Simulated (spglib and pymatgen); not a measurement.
**LiMgH₆Ir: one structure**

Space group P-43m (No. 215); a = b = c = 6.6634 Å, α = β = γ = 90.00°

| atom | site | symmetry | x | y | z |
|---|---|---|---|---|---|
| Li | 3d | -42.m | 0.0000 | 0.0000 | 0.5000 |
| Li | 1a | -43m | 0.0000 | 0.0000 | 0.0000 |
| Mg | 1b | -43m | 0.5000 | 0.5000 | 0.5000 |
| Mg | 3c | -42.m | 0.0000 | 0.5000 | 0.5000 |
| H | 12i | ..m | 0.2476 | 0.2476 | 0.5072 |
| H | 12i | ..m | 0.0065 | 0.2496 | 0.2496 |
| Ir | 4e | .3m | 0.2568 | 0.2568 | 0.2568 |

Primitive lattice vectors (Å):
```
6.6634  0.0000  0.0000
0.0000  6.6634  0.0000
0.0000  0.0000  6.6634
```

### Question
Compute the reciprocal basis b1, b2, b3 (a_i·b_j = 2π δ_ij).

### Answer
rows in 1/Å:
```
0.9429  0.0000  0.0000
0.0000  0.9429  0.0000
0.0000  0.0000  0.9429
```

Zone volume 0.8384 Å⁻³.

### Question
Reduce the Γ-centred 7×7×7 Monkhorst–Pack mesh by symmetry and time reversal: how many points are left?

### Answer
20 of 343.

### Question
Which high-symmetry points and path would a band plot use?

### Answer
This is not unique; one that fits is the path of Hinuma et al. (seekpath, lattice type cP2): Γ–X, X–M, M–Γ, Γ–R, R–X, R–M.

```
point      k1      k2      k3
-----  ------  ------  ------
Γ      0.0000  0.0000  0.0000
X      0.0000  0.5000  0.0000
M      0.5000  0.5000  0.0000
R      0.5000  0.5000  0.5000
```

Structure: Materials Project mp-866640, relaxed with DFT. By spglib and pymatgen, symprec 0.01 Å.
